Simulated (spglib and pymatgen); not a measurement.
```cif
data_Mg16Pt16Y64
_chemical_formula_sum 'Y64 Mg16 Pt16'
_space_group_name_H-M_alt 'F-43m'
_space_group_IT_number 216
_space_group_name_Hall 'F -4 2 3'
_cell_length_a 13.85921
_cell_length_b 13.85921
_cell_length_c 13.85921
_cell_angle_alpha 90.000
_cell_angle_beta 90.000
_cell_angle_gamma 90.000
loop_
_atom_site_label
_atom_site_type_symbol
_atom_site_symmetry_multiplicity
_atom_site_Wyckoff_symbol
_atom_site_fract_x
_atom_site_fract_y
_atom_site_fract_z
_atom_site_occupancy
Y1 Y 16 e 0.65129 0.65129 0.65129 1
Y2 Y 24 f 0.00000 0.00000 0.18906 1
Y3 Y 24 g 0.06442 0.25000 0.25000 1
Mg1 Mg 16 e 0.42081 0.42081 0.42081 1
Pt1 Pt 16 e 0.85772 0.85772 0.85772 1
```

Do the factor-group analysis of the Γ-point phonons.

Point group -43m, 24 atoms in the primitive cell, 72 modes. Γ = 5A1 + 5E + 7T1 + 12T2. Acoustic: T2. IR active: 11T2. Raman active: 5A1 + 5E + 11T2. Silent: 7T1. (Labels as in phonopy's character tables, standard setting.)

The structure is the DFT-relaxed one (GGA, GGA+U or r2SCAN) of Materials Project entry mp-1207810. (spglib and pymatgen; tolerance 0.01 Å.)
